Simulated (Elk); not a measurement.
Band structure of Co3Ni (P6_3/mmc, 8 atoms in the cell).

```
CELL_PARAMETERS angstrom
      4.94589     0.00000     0.00000
     -2.47295     4.28327     0.00000
      0.00000     0.00000     4.00013
ATOMIC_POSITIONS crystal
  Co 0.16501 0.33001 0.25000
  Co 0.83500 0.66999 0.75000
  Co 0.83500 0.16501 0.75000
  Co 0.16501 0.83500 0.25000
  Co 0.66999 0.83500 0.25000
  Co 0.33001 0.16501 0.75000
  Ni 0.66667 0.33333 0.25000
  Ni 0.33333 0.66667 0.75000
```
Moments meant for the start (each program seeds them in its own way; μB, in the order of the atoms Co Co Co Co Co Co Ni Ni): 3.0 3.0 3.0 3.0 3.0 3.0 2.0 2.0.

Method: Elk 10.2.4 with LDA (PW92), all-electron FP-LAPW, Elk's shipped species files, default APW+lo basis.

Settings: xctype = 3; spinpol = true; rgkmax = 7; stype = 3; swidth = 0.00367493 Ha; ngridk = 4 4 5; reducebf = 0.5; rmtscf = 0.9; nempty = 8 per atom.

The starting cell comes from a database of computed structures (which also holds hypothetical and non-ambient phases and stackings), without a prior relaxation at this level. The magnetic order is the one reached from the typed start; others were not searched systematically. Values depend on the basis (sphere radii, cutoffs, local orbitals), which need not be converged.

Levels in eV from the Fermi level, bands 52 to 59 of the first spin channel:
| point | 52 | 53 | 54 | 55 | 56 | 57 | 58 | 59 |
|---|---|---|---|---|---|---|---|---|
| Γ | -0.77 | -0.57 | -0.56 | -0.14 | 0.77 | 0.77 | 0.80 | 0.81 |
| M | -0.75 | -0.38 | -0.35 | -0.28 | -0.12 | 0.01 | 0.04 | 0.17 |
| K | -0.68 | -0.47 | -0.46 | -0.43 | 0.13 | 0.17 | 0.18 | 0.55 |
| A | -0.14 | 0.18 | 0.18 | 0.18 | 0.18 | 0.47 | 0.47 | 0.47 |
| L | -0.71 | -0.57 | -0.57 | -0.33 | -0.33 | 0.29 | 0.29 | 0.58 |
| H | -0.71 | -0.52 | -0.52 | -0.31 | -0.31 | 0.56 | 0.56 | 0.67 |

Bands cross the Fermi level along this path, so the cell is metallic at this level.

The net moment of the cell came out as 11.15 μB.
